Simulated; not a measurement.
```cif
data_Al4P4
_chemical_formula_sum 'Al4 P4'
_space_group_name_H-M_alt 'Fm-3m'
_space_group_IT_number 225
_space_group_name_Hall '-F 4 2 3'
_cell_length_a 5.06872
_cell_length_b 5.06872
_cell_length_c 5.06872
_cell_angle_alpha 90.000
_cell_angle_beta 90.000
_cell_angle_gamma 90.000
loop_
_atom_site_label
_atom_site_type_symbol
_atom_site_symmetry_multiplicity
_atom_site_Wyckoff_symbol
_atom_site_fract_x
_atom_site_fract_y
_atom_site_fract_z
_atom_site_occupancy
Al1 Al 4 a 0.00000 0.00000 0.00000 1
P1 P 4 b 0.50000 0.50000 0.50000 1
```

**Question.** List the strongest reflections for Fe Kα radiation (λ = 1.93735 Å).

**Answer.** Simulated powder pattern, Fe Kα, λ = 1.93735 Å (kinematic, ideal powder, no thermal factors, no anomalous dispersion; the 30 strongest lines at most, above 1 %, up to 2θ = 90°):

```json
[
 {"2θ (°)": "44.94", "I/Imax (%)": "100", "hkl": "(200)"},
 {"2θ (°)": "65.44", "I/Imax (%)": "65", "hkl": "(220)"},
 {"2θ (°)": "82.91", "I/Imax (%)": "23", "hkl": "(222)"}
]
```

Cell and atoms are relaxed ones (PBE, not spin-polarised, no dispersion term). The cell is a decorated prototype, which may or may not be a known phase. Worked out with spglib and pymatgen to 0.01 Å.
